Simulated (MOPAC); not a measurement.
Input file for MOPAC: PM3 on SiGe+, 2S+1 = 4, a spin state set in the input, which need not be the lowest, a point of a bond scan (R = 2.351 Å). Charge +1.

```
PM3 1SCF PRECISE CHARGE=1 UHF MS=1.5 THREADS=1
GeSi

Si     0.00000000 1     0.00000000 1     0.00000000 1
Ge     0.00000000 1     0.00000000 1     2.35073000 1
```

The log:

```
*******************************************************************************
 **                                                                           **
 **                              MOPAC v23.2.5                                **
 **                                                                           **
 *******************************************************************************
 ** MOPAC's Digital Object Identifier: https://doi.org/10.5281/zenodo.6511958 **
 **                                                                           **
 ** Please cite the open-source release paper for use of this MOPAC version:  **
 ** J. E. Moussa and J. J. P. Stewart (2026)                                  **
 ** MOPAC: An open-source semiempirical molecular orbital program             **
 ** J. Open Source Softw., 11(119), 8025, https://doi.org/10.21105/joss.08025 **
 *******************************************************************************

                              PM3 CALCULATION RESULTS

 *******************************************************************************
 *  PM3        - The PM3 Hamiltonian to be used
 *  UHF        - UNRESTRICTED HARTREE-FOCK CALCULATION
 *
 *
 *
 *                 CHARGE ON SYSTEM = +1
 *
 *
 *
 *  MS=        - IN MECI, MAGNETIC COMPONENT OF SPIN =  1.5
 *  PRECISE    - TIGHTER CRITERIA TO BE USED
 *  1SCF       - DO 1 SCF AND THEN STOP
 *  THREADS=1  - MULTI-THREADING NOT USED
 *  T=         - A TIME OF 172800.0 SECONDS REQUESTED
 *  DUMP=N     - RESTART FILE WRITTEN EVERY 7200.0 SECONDS REQUESTED
 *******************************************************************************
PM3 1SCF PRECISE CHARGE=1 UHF MS=1.5 THREADS=1
 GeSi

   ATOM   CHEMICAL          X               Y               Z
  NUMBER   SYMBOL      (ANGSTROMS)     (ANGSTROMS)     (ANGSTROMS)

     1      Si          0.00000000  *   0.00000000  *   0.00000000  *
     2      Ge          0.00000000  *   0.00000000  *   2.35073000  *



          CARTESIAN COORDINATES

    NO.       ATOM           X           Y           Z

     1        Si          0.0000      0.0000      0.0000
     2        Ge          0.0000      0.0000      2.3507

 Si: (PM3): J. J. P. STEWART, J. COMP. CHEM. 10, 209 (1989).
 Ge: (PM3): J. J. P. STEWART, J. COMP. CHEM. 12, 320-341 (1991).

           Empirical Formula: Si Ge  =     2 atoms



      MOLECULAR POINT GROUP   :   C*v


          UHF CALCULATION, NO. OF ALPHA ELECTRONS =    5
                           NO. OF BETA  ELECTRONS =    2

 -------------------------------------------------------------------------------
 PM3 1SCF PRECISE CHARGE=1 UHF MS=1.5 THREADS=1
 GeSi



     1SCF WAS SPECIFIED, SO BFGS WAS NOT USED
     SCF FIELD WAS ACHIEVED


                              PM3 CALCULATION
                                                       MOPAC v23.2.5 Linux




          FINAL HEAT OF FORMATION =        295.38619 KCAL/MOL =    1235.89583 KJ/MOL


          COSMO AREA              =        111.59 SQUARE ANGSTROMS
          COSMO VOLUME            =        104.12 CUBIC ANGSTROMS

          IONIZATION POTENTIAL    =         12.007857 EV
          ALPHA SOMO LUMO (EV)    =        -12.008 -6.267
          BETA  SOMO LUMO (EV)    =        -14.076 -6.249
          NO. OF ALPHA ELECTRONS  =          5
          NO. OF BETA  ELECTRONS  =          2
          MOLECULAR WEIGHT        =        100.6755         POINT GROUP:  C*v

          MOLECULAR DIMENSIONS (Angstroms)

            Atom       Atom       Distance
           Ge     2   Si     1     2.35073
           Ge     2   Si     1     0.00000
           Si     1   Ge     2     0.00000


          SCF CALCULATIONS        =          1





   ATOM   CHEMICAL          X               Y               Z
  NUMBER   SYMBOL      (ANGSTROMS)     (ANGSTROMS)     (ANGSTROMS)

     1      Si          0.00000000  *   0.00000000  *   0.00000000  *
     2      Ge          0.00000000  *   0.00000000  *   2.35073000  *

                             CARTESIAN COORDINATES

   1   Si        0.000000000     0.000000000     0.000000000
   2   Ge        0.000000000     0.000000000     2.350730000


           Empirical Formula: Si Ge  =     2 atoms



      MOLECULAR POINT GROUP   :   C*v


          ALPHA EIGENVALUES
 -21.60679 -16.03854 -12.77412 -12.00786 -12.00786  -6.26704  -6.26704  -5.66806


           BETA EIGENVALUES
 -20.27157 -14.07622  -6.24925  -5.99707  -5.99707  -4.01906  -3.96829  -3.96829


              NET ATOMIC CHARGES AND DIPOLE CONTRIBUTIONS

  ATOM NO.   TYPE          CHARGE      No. of ELECS.   s-Pop       p-Pop
    1         Si           0.037237        3.9628     1.80041     2.16235
    2         Ge           0.962763        3.0372     1.93906     1.09818
 DIPOLE           X         Y         Z       TOTAL
 POINT-CHG.     0.000     0.000     2.729     2.729
 HYBRID         0.000     0.000    -1.396     1.396
 SUM            0.000     0.000     1.334     1.334


          ATOMIC ORBITAL ELECTRON POPULATIONS

     Atom    s        px        py        pz
    1 Si   1.80041   0.74810   0.74810   0.66616
    2 Ge   1.93906   0.25190   0.25190   0.59437


                    (SZ)    =    1.500000
                    (S**2)  =    3.791969


          ATOMIC ORBITAL SPIN POPULATIONS

    Atom   Total    s     px     py     pz
         Atomic
    1 Si  2.1044  0.121  0.748  0.748  0.487
    2 Ge  0.8956 -0.019  0.252  0.252  0.411

 **********************
 *                    *
 * JOB ENDED NORMALLY *
 *                    *
 **********************




 == MOPAC DONE ==
```

The run finished.

Cost: around 0.06 core-seconds (rough).
